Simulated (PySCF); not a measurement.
Gas-phase reaction: 2 GeH₃ + C₂H₂ (acetylene) + 2 H₂ → 2 CH₃GeH₃

Computed with PySCF and rigid-rotor harmonic-oscillator thermochemistry at 1 bar. † marks an energy on the PBE0/def2-TZVP geometry and frequencies. MP2 freezes the core. Open shells (unrestricted): GeH₃ (multiplicity 2); the rest are closed-shell singlets. B3LYP is the form with VWN-RPA correlation. Ge: all electrons, no relativistic terms. GeH₃: computed as isolated molecules; such fragments, hydroxides, amides, oligomers or adducts are transient or little studied in the gas. MP2 isn't extrapolated to the basis-set limit.

| level | ΔH°(298 K), kJ |
|---|---|
| B3LYP/def2-TZVP† | -570 |
| BLYP/def2-TZVP† | -531 |
| HF/def2-TZVP† | -513 |
| M06-2X/def2-TZVP† | ___ |
| MP2/def2-TZVPP† | ___ |
| PBE/def2-TZVP† | ___ |
| LDA/def2-TZVP† | -710 |
| ωB97M-V/def2-TZVP† | ___ |

### Question
Some entries are withheld; supply them.

### Answer

- M06-2X/def2-TZVP†, ΔH°(298 K), kJ: -579
- MP2/def2-TZVPP†, ΔH°(298 K), kJ: -614
- PBE/def2-TZVP†, ΔH°(298 K), kJ: -599
- ωB97M-V/def2-TZVP†, ΔH°(298 K), kJ: -608
